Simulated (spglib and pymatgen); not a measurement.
# CsSiBiS4: a form to analyse

This cell was written in a non-standard basis with a shifted origin.

```
CELL_PARAMETERS angstrom
      0.00000    -7.12733     0.00000
      5.42845     0.00000    12.45810
     -4.06907     7.12733    12.45810
ATOMIC_POSITIONS crystal
  Bi 0.09836 0.51181 0.97995
  Bi 0.40378 0.51181 0.47995
  Bi 0.77102 0.40325 0.34719
  Bi 0.46560 0.40325 0.84719
  Cs 0.01734 0.03078 0.98554
  Cs 0.37340 0.88428 0.84160
  Cs 0.49598 0.03078 0.48554
  Cs 0.85204 0.88428 0.34160
  S  0.46187 0.15134 0.92206
  S  0.34354 0.40107 0.27839
  S  0.11390 0.51399 0.54875
  S  0.75548 0.40107 0.77839
  S  0.92449 0.15134 0.42206
  S  0.39429 0.24372 0.11316
  S  0.49511 0.67134 0.71398
  S  0.95920 0.66666 0.69704
  S  0.89226 0.24840 0.13010
  S  0.91018 0.24840 0.63010
  S  0.52584 0.51399 0.04875
  S  0.97712 0.66666 0.19704
  S  0.94489 0.76372 0.90508
  S  0.37427 0.24372 0.61316
  S  0.47509 0.67134 0.21398
  S  0.40751 0.76372 0.40508
  Si 0.69260 0.28154 0.18618
  Si 0.22200 0.28154 0.68618
  Si 0.64738 0.63352 0.64096
  Si 0.17678 0.63352 0.14096
```

**Question.** Determine the space group and list the independent atoms.

**Answer.** Monoclinic, point group 2/m, Pearson symbol mP28; the primitive cell holds 28 atoms. Sites, in one of the equivalent choices of origin:

Space group P2₁/c (No. 14); a = 9.4975 Å, b = 7.1273 Å, c = 13.1058 Å, α = γ = 90.00°, β = 108.09°

| atom | site | symmetry | x | y | z |
|---|---|---|---|---|---|
| Cs | 4e | 1 | 0.4267 | 0.2393 | 0.1048 |
| Si | 4e | 1 | 0.1760 | 0.7353 | 0.1534 |
| Bi | 4e | 1 | 0.0543 | 0.8473 | 0.3707 |
| S | 4e | 1 | 0.2091 | 0.9910 | 0.2426 |
| S | 4e | 1 | 0.0565 | 0.2060 | 0.4416 |
| S | 4e | 1 | 0.2138 | 0.5100 | 0.2642 |
| S | 4e | 1 | 0.3062 | 0.7313 | 0.0477 |

Coordinates from mp-558426 of the Materials Project (computed, not measured). By spglib and pymatgen, symprec 0.01 Å.
